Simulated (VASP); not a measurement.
# Band-edge properties of K2Pt (Fm-3m)

The runs below take K2Pt at its given cell and follow the band edges through several levels. The start is a computed cell from the Materials Project.

Main program and level: VASP 6.6.1; PBEsol; plane waves and PAW (K_sv, Pt), in the first sound run; inputs show where later runs differ.

## (1) Starting point

Symmetry: Fm-3m, No. 225, cubic system. The conventional cell has a = 7.563 Å, b = 7.563 Å, c = 7.563 Å, α = 90.00°, β = 90.00°, γ = 90.00°. Nearest to K lie 4 Pt at 3.27 Å. Nearest to Pt lie 8 K at 3.27 Å. Farther neighbours are not listed.

## (2) Relaxation of the atoms

The cell is kept as given; the atoms are relaxed first, so that no residual force shifts the band edges.

Input file INCAR:

```
SYSTEM = K2Pt
PREC = Accurate
ENCUT = 400
EDIFF = 1E-06
NELM = 100
ISMEAR = 0
SIGMA = 0.02
LREAL = .FALSE.
ALGO = Normal
GGA = PS
NBANDS = 20
LASPH = .TRUE.
LORBIT = 11
LWAVE = .FALSE.
LCHARG = .FALSE.
KPAR = 4
IBRION = 2
NSW = 40
ISIF = 2
EDIFFG = -0.005
```

Input file POSCAR:

```
K2Pt
1.0
    0.0000000000      3.7814630000      3.7814630000
    3.7814630000      0.0000000000      3.7814630000
    3.7814630000      3.7814630000      0.0000000000
K Pt
2 1
Direct
    0.7500000000      0.7500000000      0.7500000000
    0.2500000000      0.2500000000      0.2500000000
    0.0000000000      0.0000000000      0.0000000000
```

Input file KPOINTS:

```
Automatic mesh
0
Gamma
6 6 6
0 0 0
```

Potentials, in the order of the species: K_sv and Pt (PBE family, release 64).

Run with:

```console
> mpirun -np 4 vasp_std
```

The log of the run:

```text
[banner, memory and clock lines left out]
running    4 mpi-ranks, on    1 nodes
 distrk:  each k-point on    1 cores,    4 groups
 distr:  one band on    1 cores,    1 groups

 POSCAR found type information on POSCAR K Pt
 POSCAR found :  2 types and       3 ions
|                                                                             |
|               ----> ADVICE to this user running VASP <----                  |
|                                                                             |
|     You enforced a specific xc type in the INCAR file but a different       |
|     [... a line on the potential file left out ...]
|     I HOPE YOU KNOW WHAT YOU ARE DOING!                                     |
|                                                                             |

 LDA part: xc-table for (Slater+PW92), standard interpolation
 POSCAR, INCAR and KPOINTS ok, starting setup
 FFT: planning ... GRIDC
 FFT: planning ... GRID_SOFT
 FFT: planning ... GRID
 WAVECAR not read
 entering main loop
       N       E                     dE             d eps       ncg     rms          rms(c)
DAV:   1     0.157789362444E+03    0.15779E+03   -0.11238E+04   640   0.994E+02
DAV:   2     0.125462431985E+01   -0.15653E+03   -0.15009E+03   796   0.289E+02
DAV:   3    -0.888278641524E+01   -0.10137E+02   -0.10083E+02  1064   0.578E+01
DAV:   4    -0.939212340637E+01   -0.50934E+00   -0.50877E+00   892   0.100E+01
DAV:   5    -0.940254157689E+01   -0.10418E-01   -0.10418E-01   916   0.117E+00    0.545E+00
DAV:   6    -0.885887161884E+01    0.54367E+00   -0.22800E+00   684   0.606E+00    0.532E+00
DAV:   7    -0.879638300869E+01    0.62489E-01   -0.24210E-01  1064   0.244E+00    0.309E+00
DAV:   8    -0.876672842518E+01    0.29655E-01   -0.92082E-02   700   0.175E+00    0.448E-01
DAV:   9    -0.876961725495E+01   -0.28888E-02   -0.88269E-03   956   0.448E-01    0.187E-01
DAV:  10    -0.877063976581E+01   -0.10225E-02   -0.84786E-04   696   0.159E-01    0.772E-02
DAV:  11    -0.877121965419E+01   -0.57989E-03   -0.86953E-04   780   0.125E-01    0.240E-02
DAV:  12    -0.877124526485E+01   -0.25611E-04   -0.90378E-05   852   0.389E-02    0.121E-02
DAV:  13    -0.877125089332E+01   -0.56285E-05   -0.32389E-05   640   0.245E-02    0.616E-03
DAV:  14    -0.877125033477E+01    0.55855E-06   -0.29853E-06   704   0.715E-03
   1 F= -.87712503E+01 E0= -.87712503E+01  d E =-.877125E+01
 curvature:   0.00 expect dE= 0.000E+00 dE for cont linesearch  0.000E+00
 trial: gam= 0.00000 g(F)=  0.114E-48 g(S)=  0.000E+00 ort = 0.000E+00 (trialstep = 0.100E+01)
 search vector abs. value=  0.100E-09
 reached required accuracy - stopping structural energy minimisation
```

Elapsed: 26 s, on 4 MPI ranks of AMD EPYC 7571, shared host; peak memory 0.75 GiB; 99 s of CPU time.

Lines that name or quote the potential files are left out of all logs, and their timing lines are given in words.

OUTCAR, selected parts (step 2):

```text
ion  position               nearest neighbor table
   1  0.750  0.750  0.750-   3 3.27   3 3.27   3 3.27   3 3.27   2 3.78   2 3.78   2 3.78   2 3.78
                             2 3.78   2 3.78
   2  0.250  0.250  0.250-   3 3.27   3 3.27   3 3.27   3 3.27   1 3.78   1 3.78   1 3.78   1 3.78
                             1 3.78   1 3.78
   3  0.000  0.000  0.000-   1 3.27   1 3.27   1 3.27   2 3.27   2 3.27   2 3.27   2 3.27   1 3.27

  LATTYP: Found a face centered cubic cell.
 ALAT       =     7.5629260000

 Subroutine GETGRP returns: Found 48 space group operations
 (whereof 48 operations were pure point group operations)

The static configuration has the point symmetry O_h .

 Found     16 irreducible k-points:

   k-points           NKPTS =     16   k-points in BZ     NKDIM =     16   number of bands    NBANDS=     20

   dimension x,y,z NGX =    36 NGY =   36 NGZ =   36
   dimension x,y,z NGXF=    72 NGYF=   72 NGZF=   72

   ENCUT  =  400.0 eV  29.40 Ry    5.42 a.u.   8.72  8.72  8.72*2*pi/ulx,y,z

   NELECT =      28.0000    total number of electrons

 k-points in reciprocal lattice and weights: Automatic mesh
   0.00000000  0.00000000  0.00000000       0.005
   0.16666667  0.00000000  0.00000000       0.037
   0.33333333  0.00000000  0.00000000       0.037
   0.50000000  0.00000000  0.00000000       0.019
   0.16666667  0.16666667  0.00000000       0.028
   0.33333333  0.16666667  0.00000000       0.111
   0.50000000  0.16666667  0.00000000       0.111
  -0.33333333  0.16666667  0.00000000       0.111
  -0.16666667  0.16666667  0.00000000       0.056
[...]
-0.33333333  0.33333333  0.16666667       0.111
  -0.33333333  0.50000000  0.16666667       0.056

 average (electrostatic) potential at core
       1 -36.4766       2 -36.4766       3 -70.3179

 E-fermi :   0.4134

 k-point     1 :       0.0000    0.0000    0.0000
  band No.  band energies     occupation
    ...
     10       0.0700      2.00000
     11       0.0700      2.00000
     12       0.2051      2.00000
     13       0.2051      2.00000
     14       0.2051      2.00000
     15       3.7700      0.00000
     16       3.7700      0.00000
     17       3.7700      0.00000
     18       5.7745      0.00000
     19       6.1595      0.00000
    ...

 k-point     2 :       0.1667    0.0000    0.0000
  band No.  band energies     occupation
    ...
     10       0.0824      2.00000
     11       0.0824      2.00000
     12       0.1711      2.00000
     13       0.2018      2.00000
     14       0.2018      2.00000
     15       3.0589      0.00000
     16       3.9172      0.00000
     17       3.9172      0.00000
     18       6.1426      0.00000
     19       6.1426      0.00000
    ...

 k-point     3 :       0.3333    0.0000    0.0000
  band No.  band energies     occupation
    ...
     10       0.1064      2.00000
     11       0.1064      2.00000
     12       0.1208      2.00000
     13       0.1973      2.00000
     14       0.1973      2.00000
     15       2.1018      0.00000
     16       4.2381      0.00000
     17       4.2381      0.00000
     18       6.2095      0.00000
     19       6.2095      0.00000
    ...

  Total       -0.3419937     -0.3419937     -0.3419937     -0.0000000      0.0000000      0.0000000
  in kB       -5.0666293     -5.0666293     -5.0666293     -0.0000000      0.0000000      0.0000000
  external PRESSURE =      -5.0666293 kB  Pullay stress =       0.0000000 kB

  energy-cutoff  :      400.00
  volume of cell :      108.15
      direct lattice vectors                 reciprocal lattice vectors
     0.000000000  3.781463000  3.781463000    -0.132223957  0.132223957  0.132223957
     3.781463000  0.000000000  3.781463000     0.132223957 -0.132223957  0.132223957
     3.781463000  3.781463000  0.000000000     0.132223957  0.132223957 -0.132223957

 POSITION                                       TOTAL-FORCE (eV/Angst)
 -----------------------------------------------------------------------------------
      5.67219      5.67219      5.67219         0.000000      0.000000     -0.000000
      1.89073      1.89073      1.89073        -0.000000     -0.000000      0.000000
      0.00000      0.00000      0.00000         0.000000     -0.000000     -0.000000
 -----------------------------------------------------------------------------------
    total drift:                                0.000000      0.000000      0.000000

  FREE ENERGIE OF THE ION-ELECTRON SYSTEM (eV)
  ---------------------------------------------------
  free  energy   TOTEN  =        -8.7712503348 eV

  energy  without entropy=       -8.7712503348  energy(sigma->0) =       -8.77125033

 reached required accuracy - stopping structural energy minimisation

 total charge
# of ion       s       p       d       tot
------------------------------------------
    1        1.968   5.551   0.045   7.564
    2        1.968   5.551   0.045   7.564
    3        0.809   0.011   8.369   9.188
--------------------------------------------------
tot          4.746  11.112   8.458  24.316

[... 3 further parts left out ...]
```

CONTCAR:

```
K2Pt
   1.00000000000000
     0.0000000000000000    3.7814630000000000    3.7814630000000000
     3.7814630000000000    0.0000000000000000    3.7814630000000000
     3.7814630000000000    3.7814630000000000    0.0000000000000000
  K               Pt
     2     1
Direct
     0.7500000000000000    0.7500000000000000    0.7500000000000000
     0.2500000000000000    0.2500000000000000    0.2500000000000000
     0.0000000000000000    0.0000000000000000    0.0000000000000000
```

The gap is read on the k-mesh alone, so it is an upper bound where the band edges lie off the mesh. The PAW data sets were made with PBE, which is usual practice but a small mismatch for other functionals. The run keeps the 48 symmetry operations of its start, so it cannot find a distortion of lower symmetry.

The forces vanish from the start, and no atom moves.

This step gave:

- SCF cycles: 14
- electrons: 28
- bands: 20
- irreducible k-points: 16
- symmetry operations: 48
- free energy (TOTEN): -8.771 eV
- Fermi energy: 0.4134 eV
- pressure: -0.5067 GPa
- metallic: no
- valence top at k: 0.5, 0.5, 0
- conduction bottom at k: 0.5, 0, 0
- least direct gap at k: 0.5, 0, 0
- gap on the k-mesh: 1.332 eV
- least direct gap on the k-mesh: 1.402 eV

## (3) Bands on a dense mesh

A dense even mesh and a path are solved together, since either alone can miss a band edge.

Changes to INCAR since step 2:

```diff
@@ -10,3 +10,3 @@
 GGA = PS
-NBANDS = 20
+NBANDS = 27
 LASPH = .TRUE.
@@ -16,5 +16,2 @@
 KPAR = 4
-IBRION = 2
-NSW = 40
 ISIF = 2
-EDIFFG = -0.005
```

POSCAR is that of step 2.

Input file KPOINTS:

```
Automatic mesh
0
Gamma
10 10 10
0 0 0
```

Input file KPOINTS_OPT:

```
Line mode
24
Line-mode
Reciprocal
  0.00000000   0.00000000   0.00000000 GAMMA
  0.50000000   0.00000000   0.50000000 X

  0.50000000   0.00000000   0.50000000 X
  0.50000000   0.25000000   0.75000000 W

  0.50000000   0.25000000   0.75000000 W
  0.37500000   0.37500000   0.75000000 K

  0.37500000   0.37500000   0.75000000 K
  0.00000000   0.00000000   0.00000000 GAMMA

  0.00000000   0.00000000   0.00000000 GAMMA
  0.50000000   0.50000000   0.50000000 L

  0.50000000   0.50000000   0.50000000 L
  0.62500000   0.25000000   0.62500000 U

  0.62500000   0.25000000   0.62500000 U
  0.50000000   0.25000000   0.75000000 W

  0.50000000   0.25000000   0.75000000 W
  0.50000000   0.50000000   0.50000000 L

  0.50000000   0.50000000   0.50000000 L
  0.37500000   0.37500000   0.75000000 K

  0.62500000   0.25000000   0.62500000 U
  0.50000000   0.00000000   0.50000000 X
```

Run with:

```console
> mpirun -np 4 vasp_std
```

The log of the run:

```text
[banner, memory and clock lines left out]
running    4 mpi-ranks, on    1 nodes
 distrk:  each k-point on    1 cores,    4 groups
 distr:  one band on    1 cores,    1 groups

 POSCAR found type information on POSCAR K Pt
 POSCAR found :  2 types and       3 ions
 [... a notice as in an earlier step ...]

 LDA part: xc-table for (Slater+PW92), standard interpolation
 POSCAR, INCAR and KPOINTS ok, starting setup
 FFT: planning ... GRIDC
 FFT: planning ... GRID_SOFT
 FFT: planning ... GRID
 WAVECAR not read
 entering main loop
       N       E                     dE             d eps       ncg     rms          rms(c)
DAV:   1     0.161055596545E+03    0.16106E+03   -0.10812E+04  2554   0.740E+02
DAV:   2     0.843303098934E+00   -0.16021E+03   -0.15075E+03  2940   0.238E+02
DAV:   3    -0.910433270522E+01   -0.99476E+01   -0.98740E+01  4467   0.446E+01
DAV:   4    -0.939171495177E+01   -0.28738E+00   -0.28695E+00  3483   0.648E+00
DAV:   5    -0.940257652723E+01   -0.10862E-01   -0.10861E-01  3802   0.854E-01    0.544E+00
DAV:   6    -0.886314548403E+01    0.53943E+00   -0.14328E+00  2922   0.448E+00    0.536E+00
DAV:   7    -0.879772499010E+01    0.65420E-01   -0.17774E-01  3832   0.182E+00    0.313E+00
DAV:   8    -0.876714428979E+01    0.30581E-01   -0.77241E-02  3112   0.133E+00    0.402E-01
DAV:   9    -0.876961622693E+01   -0.24719E-02   -0.84850E-03  3467   0.355E-01    0.195E-01
DAV:  10    -0.877067562396E+01   -0.10594E-02   -0.78832E-04  2777   0.122E-01    0.725E-02
DAV:  11    -0.877123393656E+01   -0.55831E-03   -0.56183E-04  2989   0.871E-02    0.290E-02
DAV:  12    -0.877127049899E+01   -0.36562E-04   -0.42396E-05  3470   0.231E-02    0.132E-02
DAV:  13    -0.877127930754E+01   -0.88085E-05   -0.16940E-05  2761   0.126E-02    0.308E-03
DAV:  14    -0.877127921273E+01    0.94806E-07   -0.15499E-06  3196   0.423E-03
   1 F= -.87712792E+01 E0= -.87712792E+01  d E =-.483307E-45
 Start KPOINTS_OPT (optional k-point list driver)
k-point batch [1-47\240]
       N       E                     dE             ncg
DAV:   1    -0.502138502887E+04   -0.28143E+05     2578
DAV:   2    -0.123224415215E+05   -0.73011E+04     2925
DAV:   3    -0.127861196705E+05   -0.46368E+03     4619
DAV:   4    -0.127993281507E+05   -0.13208E+02     3355
DAV:   5    -0.127998606919E+05   -0.53254E+00     3919
DAV:   6    -0.127998648138E+05   -0.41218E-02     3366
DAV:   7    -0.127998649196E+05   -0.10582E-03     3937
DAV:   8    -0.127998649215E+05   -0.19393E-05     2670
DAV:   9    -0.127998649217E+05   -0.15902E-06     2117
[...]
k-point batch [236-240\240]
       N       E                     dE             ncg
DAV:   1     0.271593141073E+05   -0.39027E+04      278
DAV:   2     0.263872170102E+05   -0.77210E+03      325
DAV:   3     0.263405986024E+05   -0.46618E+02      524
DAV:   4     0.263395366678E+05   -0.10619E+01      324
DAV:   5     0.263394873391E+05   -0.49329E-01      428
DAV:   6     0.263394870335E+05   -0.30567E-03      348
DAV:   7     0.263394870250E+05   -0.84482E-05      436
DAV:   8     0.263394870249E+05   -0.10381E-06      241
```

Wall time 4.5 min (4 MPI ranks); peak memory 1.1 GiB; 18 min of CPU time.

Parts of OUTCAR (step 3):

```text
The static configuration has the point symmetry O_h .

 Found     47 irreducible k-points:

   k-points           NKPTS =     47   k-points in BZ     NKDIM =     47   number of bands    NBANDS=     27

   NELECT =      28.0000    total number of electrons

 E-fermi :   0.4605

 k-point     1 :       0.0000    0.0000    0.0000
  band No.  band energies     occupation
    ...
     10       0.0698      2.00000
     11       0.0698      2.00000
     12       0.2049      2.00000
     13       0.2049      2.00000
     14       0.2049      2.00000
     15       3.7700      0.00000
     16       3.7700      0.00000
     17       3.7700      0.00000
     18       5.7744      0.00000
     19       6.1594      0.00000
    ...

 k-point     2 :       0.1000    0.0000    0.0000
  band No.  band energies     occupation
    ...
     10       0.0745      2.00000
     11       0.0745      2.00000
     12       0.1915      2.00000
     13       0.2036      2.00000
     14       0.2036      2.00000
     15       3.4464      0.00000
     16       3.8252      0.00000
     17       3.8252      0.00000
     18       6.1503      0.00000
     19       6.1503      0.00000
    ...

  Total       -0.3397430     -0.3397430     -0.3397430      0.0000000      0.0000000     -0.0000000
  in kB       -5.0332857     -5.0332857     -5.0332857      0.0000000      0.0000000     -0.0000000
  external PRESSURE =      -5.0332857 kB  Pullay stress =       0.0000000 kB

 POSITION                                       TOTAL-FORCE (eV/Angst)
 -----------------------------------------------------------------------------------
      5.67219      5.67219      5.67219         0.000000     -0.000000      0.000000
      1.89073      1.89073      1.89073        -0.000000      0.000000      0.000000
      0.00000      0.00000      0.00000         0.000000      0.000000     -0.000000
 -----------------------------------------------------------------------------------
    total drift:                                0.000000      0.000000      0.000000

  FREE ENERGIE OF THE ION-ELECTRON SYSTEM (eV)
  ---------------------------------------------------
  free  energy   TOTEN  =        -8.7712792127 eV

  energy  without entropy=       -8.7712792127  energy(sigma->0) =       -8.77127921

[... 7 parts as in an earlier step ...]

[... 6 further parts left out ...]
```

This step gave:

| Property | Result |
| --- | --- |
| bands | 27 |
| irreducible k-points | 47 |
| Fermi energy | 0.4605 eV |
| pressure | -0.5033 GPa |
| least gap on mesh and path | 1.332 eV |
| least direct gap on mesh and path | 1.402 eV |

Electronic bands along the path, in eV, zero at the valence-band top; v1 is the highest filled band, c1 the lowest empty one:

```tsv
point	v4	v3	v2	v1	c1	c2	c3	c4
Γ	-0.20	-0.06	-0.06	-0.06	3.50	3.50	3.50	5.51
0.52 of the way	-0.20	-0.09	-0.06	-0.06	2.22	3.84	3.84	5.03
X	-0.34	-0.06	-0.06	0.00	1.57	3.74	4.15	4.15
0.52 of the way	-0.31	-0.13	-0.05	-0.03	1.88	3.36	3.50	4.70
W	-0.23	-0.23	-0.06	-0.05	2.60	2.60	3.19	5.07
0.48 of the way	-0.26	-0.18	-0.06	-0.06	2.25	2.76	3.56	4.89
K	-0.27	-0.14	-0.07	-0.05	2.11	2.74	4.20	4.41
0.48 of the way	-0.16	-0.16	-0.08	-0.07	2.18	3.48	3.98	5.54
Γ	-0.20	-0.06	-0.06	-0.06	3.50	3.50	3.50	5.51
0.48 of the way	-0.17	-0.12	-0.07	-0.07	2.36	3.78	3.78	5.88
L	-0.15	-0.14	-0.07	-0.07	1.33	4.15	4.15	6.08
0.52 of the way	-0.18	-0.14	-0.11	-0.07	1.73	3.33	4.18	4.94
U	-0.27	-0.14	-0.07	-0.05	2.11	2.74	4.20	4.41
0.48 of the way	-0.26	-0.18	-0.06	-0.06	2.23	2.76	3.62	4.86
W	-0.23	-0.23	-0.06	-0.05	2.60	2.60	3.19	5.07
0.48 of the way	-0.17	-0.17	-0.10	-0.06	1.85	3.21	3.97	4.98
L	-0.15	-0.14	-0.07	-0.07	1.33	4.15	4.15	6.08
0.48 of the way	-0.17	-0.14	-0.12	-0.07	1.67	3.43	4.18	5.02
K	-0.27	-0.14	-0.07	-0.05	2.11	2.74	4.20	4.41
jump to U	-0.27	-0.14	-0.07	-0.05	2.11	2.74	4.20	4.41
0.48 of the way	-0.32	-0.09	-0.06	-0.02	1.73	3.35	4.17	4.24
X	-0.34	-0.06	-0.06	0.00	1.57	3.74	4.15	4.15
```

Of the projections kept (K, Pt), the largest for each band there; the rest of the weight can lie on other orbitals:

```tsv
point	v4	v3	v2	v1	c1	c2	c3	c4
Γ	Pt 0.99	Pt 0.98	Pt 0.98	Pt 0.98	K 0.53	K 0.53	K 0.53	Pt 0.95
X	Pt 0.98	Pt 0.98	Pt 0.98	Pt 1.00	Pt 0.51	Pt 0.64	Pt 0.61	Pt 0.61
W	Pt 0.98	Pt 0.98	Pt 1.00	Pt 0.98	Pt 0.60	Pt 0.60	Pt 0.67	K 0.52
K	Pt 0.98	Pt 0.98	Pt 0.98	Pt 1.00	Pt 0.58	Pt 0.66	Pt 0.59	Pt 0.51
Γ	Pt 0.99	Pt 0.98	Pt 0.98	Pt 0.98	K 0.53	K 0.53	K 0.53	Pt 0.95
L	Pt 0.99	Pt 0.98	Pt 0.98	Pt 0.98	K 0.54	Pt 0.52	Pt 0.52	K 0.78
```

At this level the gap is 1.33 eV.

On this path the gap is indirect, 1.33 eV, with the valence top at X and the conduction bottom at L. The least direct gap is 1.40 eV.

(Continued in part 2 of 8.)

[Lines on the potential files, build, host, timing and source positions are cut from VASP's logs without a mark.]

[Logs are printed without paths, hosts, clocks, repeated set-up lines and the standing remarks that a program may print on its own settings, such as how far it seeks lower states.]

[Hosts, paths, dates, database ids (printed as entryN), source tags and the programs' standing remarks are cut or masked in the printed files.]

[In band tables of VASP the shares of atoms and orbitals are scaled to a sum of 1 inside the atoms' spheres.]

[Gaps and slopes under strain along one axis are those of the sampled path and mesh points; where strain splits equal valleys, another of them can be the edge.]
